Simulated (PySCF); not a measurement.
Gas-phase reaction: 3 MoO2(OH)2 + O3 → 3 MoO3 + 6 OH

Method: PySCF energies plus ideal-gas RRHO corrections (1 bar). † marks an energy on the PBE0/def2-TZVP geometry and frequencies; other levels use their own. MP2 and CCSD(T) freeze the core. Open shells (unrestricted): OH (multiplicity 2); the rest are closed-shell singlets. Spin-orbit splitting is ignored; it lowers the true energy and changes the entropy of OH. B3LYP is the form with VWN-RPA correlation. Mo: scalar-relativistic def2 core potential, no spin-orbit coupling. MP2 isn't extrapolated to the basis-set limit. CCSD(T) isn't extrapolated to the basis-set limit. Strong static correlation: O3, MoO3. Warning, large T1 diagnostic: MoO2(OH)2, MoO3, O3 (CCSD(T)/def2-SVP†).

| level | ΔH°(298 K), kJ |
|---|---|
| B3LYP/def2-TZVP† | 1597 |
| BLYP/def2-TZVP† | ___ |
| CCSD(T)/def2-SVP† | 1566 |
| MP2/def2-SVP† | 1616 |
| MP2/def2-TZVPP† | 1663 |
| PBE/def2-SVP | ___ |
| PBE/def2-TZVP† | ___ |
| LDA/def2-TZVP† | ___ |
| ωB97M-V/def2-TZVP† | 1682 |

Problem. Complete the blanks.

Solution. 
- BLYP/def2-TZVP†, ΔH°(298 K), kJ: 1636
- PBE/def2-SVP, ΔH°(298 K), kJ: 1855
- PBE/def2-TZVP†, ΔH°(298 K), kJ: 1747
- LDA/def2-TZVP†, ΔH°(298 K), kJ: 2186
